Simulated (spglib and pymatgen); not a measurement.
```
CELL_PARAMETERS angstrom
      0.00000     4.39898     4.39898
      4.39898     0.00000     4.39898
      4.39898     4.39898     0.00000
ATOMIC_POSITIONS crystal
  Cs 0.25000 0.25000 0.25000
  Cs 0.75000 0.75000 0.75000
  Li 0.50000 0.50000 0.50000
  Mo 0.00000 0.00000 0.00000
  F  0.23895 0.23895 0.76105
  F  0.76105 0.76105 0.23895
  F  0.76105 0.23895 0.23895
  F  0.23895 0.76105 0.76105
  F  0.23895 0.76105 0.23895
  F  0.76105 0.23895 0.76105
```

**Question.** Compute the reciprocal basis b1, b2, b3 (a_i·b_j = 2π δ_ij).

**Answer.** rows in 1/Å:
```
-0.7142   0.7142   0.7142
 0.7142  -0.7142   0.7142
 0.7142   0.7142  -0.7142
```

Zone volume 1.457 Å⁻³.

**Question.** How many irreducible k-points remain of a Γ-centred 8×8×8 mesh, with time reversal?

**Answer.** 29 of 512.

Structure: Materials Project mp-1110974, relaxed with DFT. Worked out with spglib and pymatgen to 0.01 Å.
